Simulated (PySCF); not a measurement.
Gas-phase reaction: 2 GeH4 + N = 2 GeH3 + NH2

Computed with PySCF (xtb for GFN2) and rigid-rotor harmonic-oscillator thermochemistry at 1 bar. † marks an energy on the PBE0/def2-TZVP geometry and frequencies; other levels use their own. MP2 and CCSD(T) freeze the core. 6-31G* has spherical d functions here. Open shells (unrestricted): N (multiplicity 4), GeH3 (multiplicity 2), NH2 (multiplicity 2); the rest are closed-shell singlets. GFN2 has no spin-polarisation term. B3LYP is the form with VWN-RPA correlation. Ge: all electrons, no relativistic terms. GeH3: computed as isolated molecules; such fragments, hydroxides, amides, oligomers or adducts are transient or little studied in the gas. MP2 isn't extrapolated to the basis-set limit; its ΔH°(298 K) is 32.7 kJ in def2-SVP and 9.5 kJ in def2-TZVPP. CCSD(T) isn't extrapolated to the basis-set limit; its ΔH°(298 K) is 39.5 kJ in def2-SVP and 17.7 kJ in def2-TZVPP. The harmonic model lacks anharmonicity and excited electronic states, which grow with temperature; levels with a mode under 35 cm⁻¹ are left out.

```
level              ΔE electronic, kJ  ΔH°(298 K), kJ  ΔS°(298 K), J/K  ΔG°(1200 K), kJ
-----------------  -----------------  --------------  ---------------  ---------------
B3LYP/def2-TZVP†                 -37             -33               66             -109
BLYP/def2-TZVP†                  -57             -53               66             -129
CCSD(T)/def2-SVP†                 36              40               66              -37
GFN2-xTB                        -229            -238               66             -316
HF/6-31G*                        115             120               66               43
M06-2X/def2-TZVP†                -38             -35               66             -111
MP2/def2-SVP†                     29              33               66              -44
MP2/def2-TZVPP†                    6               9               66              -67
PBE0/def2-QZVP†                  -43             -40               66             -116
PBE0/def2-SVP†                   -23             -19               66              -95
```
ΔH° is lowest at GFN2-xTB and highest at HF/6-31G*. No reference value is set beside these.
